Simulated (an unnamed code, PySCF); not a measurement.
C₂H₂BFO₂. Atoms are numbered in the order given.

```xyz
8

O      1.2125    -1.6956     0.0000
C      0.3886    -0.8281     0.0000
C     -1.1658    -0.8458     0.0000
O     -1.2068     0.6190     0.0000
B      0.1443     0.7826     0.0000
F      0.7964     1.9182     0.0000
H     -1.6360    -1.2601    -0.9059
H     -1.6360    -1.2601     0.9059
```

The structure is a stationary point at B3LYP-D3(BJ)/def2-SVP. This is a generated structure with no PubChem entry under its InChIKey; it may be hypothetical.

Vertical ionisation energy (IE) and electron affinity (EA) in eV. Rows of orbital energies are one-electron estimates. Where ΔSCF, EOM or ADC give a negative EA the extra electron is unbound and the value depends on the basis.

```tsv
level	IE	EA
−ε(HOMO), −ε(LUMO), ωB97X/def2-TZVP (PySCF)	9.99	0.01
−ε(HOMO), −ε(LUMO), PBE/def2-TZVP (PySCF)	6.06	3.43
ΔSCF, PBE0/def2-TZVPD (unnamed code), final states of multiplicity 2 and 2	10.01	0.29
ΔSCF, PBE/def2-TZVPD (unnamed code), final states of multiplicity 2 and 2	9.78	0.29
```

### Question
What vertical singlet–triplet gap does ΔSCF give with PBE0/def2-TZVPD (unnamed code) and with PBE/def2-TZVPD (unnamed code)? (An estimate is asked for; the answer gives what the named calculation found.)

### Answer
2.36 and 2.31 eV (triplet above singlet where positive).
